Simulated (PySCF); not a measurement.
dichlorodifluoromethane (CCl2F2), SMILES ClC(F)(F)Cl. Atoms are numbered in the order given.

```xyz
5

F      0.0000    -1.0844     1.1314
C      0.0000     0.0000     0.3485
F      0.0000     1.0844     1.1314
Cl    -1.4723     0.0000    -0.6605
Cl     1.4723     0.0000    -0.6605
```

Coordinates come from a PBE-D3(BJ)/def2-SVP optimisation.

Two levels are set side by side: PBE/pcJ-1 (PySCF) and B3LYP/pcJ-1 (PySCF). One-bond couplings, all four terms, same geometry. Isotopes: 13C, 19F, 35Cl. Differences are taken from unrounded values.

```csv
quantity,PBE
"¹J(F1,C2) (Hz)",-464.9
"¹J(C2,F3) (Hz)",-465.0
```

Q: These are the PBE values. What does B3LYP give? (Estimate from the structure and the level; the computed values follow.)

A: 
```json
[
 {"quantity": "¹J(F1,C2) (Hz)", "B3LYP": "-440.3", "PBE minus B3LYP": "-24.7"},
 {"quantity": "¹J(C2,F3) (Hz)", "B3LYP": "-440.3", "PBE minus B3LYP": "-24.7"}
]
```

Rough cost on one machine, each run with all the roots and properties that it gave: B3LYP against PBE about 4 times.
